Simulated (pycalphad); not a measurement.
CALPHAD calculation (pycalphad, COST 507 light-alloy database (1999)), 1 atm. The database dates from 1999; later assessments differ in places, in temperatures and in the compounds included. Diffusion is slow at the low end, where real alloys seldom reach equilibrium.

**Cr-8.033Cu (wt.%): equilibrium cooling sequence**

```
T (K)   phases above  phases below
------  ------------  ------------
2081.1        liquid  bcc + liquid
1347.8  bcc + liquid     bcc + fcc
```

Changes were sought between steps of 100 K, so a narrower field can be missed.
